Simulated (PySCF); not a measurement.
Gas-phase reaction: 3 BF₃.NH₃ → 2 BHF₂ + 3 N + BH₂ + 5 HF

Energies from PySCF (xtb for GFN2), thermal terms from the rigid-rotor harmonic-oscillator model, ideal gas at 1 bar. † marks an energy on the PBE0/def2-TZVP geometry and frequencies; other levels use their own. MP2 and CCSD(T) freeze the core. Open shells (unrestricted): N (multiplicity 4), BH₂ (multiplicity 2); the rest are closed-shell singlets. GFN2 has no spin-polarisation term. Adducts (BF₃.NH₃) have no counterpoise correction, and HF, PBE, BLYP, B3LYP and PBE0 lack dispersion. BF₃.NH₃: computed as isolated molecules; such fragments, hydroxides, amides, oligomers or adducts are transient or little studied in the gas. MP2 isn't extrapolated to the basis-set limit. CCSD(T) isn't extrapolated to the basis-set limit.

MP2/def2-TZVPP† gives ΔH°(298 K) = 2694 kJ.

Task: What do GFN2-xTB, PBE0/def2-SVP†, CCSD(T)/def2-TZVPP† give?

Result: GFN2-xTB: 3695 kJ; PBE0/def2-SVP†: 2914 kJ; CCSD(T)/def2-TZVPP†: 2610 kJ. For scale, ΔH°(298 K) is 2694 kJ at this level, 2772 kJ at ωB97M-V/def2-TZVP†, and runs from 1855 to 3695 kJ over the 20 levels computed.
